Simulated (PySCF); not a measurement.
Gas-phase reaction: SeF₆ + 3 Si = SiSe + 2 SiF₃

Energies from PySCF, thermal terms from the rigid-rotor harmonic-oscillator model, ideal gas at 1 bar. † marks an energy on the PBE0/def2-TZVP geometry and frequencies. MP2 and CCSD(T) freeze the core. Open shells (unrestricted): Si (multiplicity 3, electronic degeneracy 9), SiF₃ (multiplicity 2); the rest are closed-shell singlets. Spin-orbit splitting is ignored; it lowers the true energy and changes the entropy of Si. Se: all electrons, no relativistic terms. MP2 isn't extrapolated to the basis-set limit; its ΔH°(298 K) is -1953.8 kJ in def2-SVP and -2039.8 kJ in def2-TZVPP. CCSD(T) isn't extrapolated to the basis-set limit. The harmonic model lacks anharmonicity and excited electronic states, which grow with temperature; levels with a mode under 35 cm⁻¹ are left out.

ΔH° and ΔS° at 298 K: BLYP/def2-TZVP† -2003 kJ, -19 J/K; CCSD(T)/def2-SVP† -1897 kJ, -19 J/K; MP2/def2-TZVPP† -2040 kJ, -19 J/K.

Task: With the heat capacities included, give log10 K (1 bar) at 600, 800, 1600, 2000, 2500 K from BLYP/def2-TZVP†, CCSD(T)/def2-SVP†, MP2/def2-TZVPP†.

Result: 
| T (K) | BLYP/def2-TZVP† | CCSD(T)/def2-SVP† | MP2/def2-TZVPP† |
|---|---|---|---|
| 600 | 173.2 | 163.9 | 176.4 |
| 800 | 129.4 | 122.5 | 131.8 |
| 1600 | 63.5 | 60.0 | 64.7 |
| 2000 | 50.2 | 47.5 | 51.2 |
| 2500 | 39.6 | 37.4 | 40.3 |
